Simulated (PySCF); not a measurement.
Gas-phase reaction: 3 GeH2F2 → GeF4 + F2 + 2 GeH3

Energies from PySCF, thermal terms from the rigid-rotor harmonic-oscillator model, ideal gas at 1 bar. † marks an energy on the PBE0/def2-TZVP geometry and frequencies. MP2 and CCSD(T) freeze the core. Open shells (unrestricted): GeH3 (multiplicity 2); the rest are closed-shell singlets. B3LYP is the form with VWN-RPA correlation. Ge: all electrons, no relativistic terms. GeH2F2, GeH3: computed as isolated molecules; such fragments, hydroxides, amides, oligomers or adducts are transient or little studied in the gas. MP2 isn't extrapolated to the basis-set limit. CCSD(T) isn't extrapolated to the basis-set limit.

CCSD(T)/def2-TZVPP† gives ΔH°(298 K) = 918 kJ.

### Question
What do B3LYP/def2-TZVP†, MP2/def2-SVP†, CCSD(T)/def2-SVP† give?

### Answer
B3LYP/def2-TZVP†: 911 kJ; MP2/def2-SVP†: 926 kJ; CCSD(T)/def2-SVP†: 888 kJ. For scale, ΔH°(298 K) is 918 kJ at this level, 923 kJ at ωB97M-V/def2-TZVP†, and runs from 868 to 1010 kJ over the 20 levels computed.
